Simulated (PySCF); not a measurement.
Gas-phase reaction: 2 GaCl₃ + O → Ga₂O + 3 Cl₂

Method: PySCF energies (xtb for GFN2) plus ideal-gas RRHO corrections (1 bar). † marks an energy on the PBE0/def2-TZVP geometry and frequencies; other levels use their own. CCSD(T) freezes the core. Open shells (unrestricted): O (multiplicity 3, electronic degeneracy 9); the rest are closed-shell singlets. GFN2 has no spin-polarisation term. Spin-orbit splitting is ignored; it lowers the true energy and changes the entropy of O. B3LYP is the form with VWN-RPA correlation. Ga: all electrons, no relativistic terms. CCSD(T) isn't extrapolated to the basis-set limit; its ΔH°(298 K) is 689.9 kJ in def2-SVP and 606.9 kJ in def2-TZVPP. The harmonic model lacks anharmonicity and excited electronic states, which grow with temperature; levels with a mode under 35 cm⁻¹ are left out. Soft modes under 120 cm⁻¹ make the harmonic entropy rough for Ga₂O.

ΔH° and ΔS° at 298 K: B3LYP/def2-TZVP† 490 kJ, 142 J/K; CCSD(T)/def2-TZVPP† 607 kJ, 142 J/K; GFN2-xTB 47 kJ, 124 J/K.

Task: With the heat capacities included, give log10 K (1 bar) at 500, 1200, 1600, 1800, 2500 K from B3LYP/def2-TZVP†, CCSD(T)/def2-TZVPP†, GFN2-xTB.

Result: 
```
T (K)  B3LYP/def2-TZVP†  CCSD(T)/def2-TZVPP†  GFN2-xTB
-----  ----------------  -------------------  --------
500               -43.8                -56.1       1.4
1200              -14.4                -19.5       4.0
1600               -9.2                -13.0       4.3
1800               -7.5                -10.9       4.4
2500               -3.7                 -6.2       4.6
```
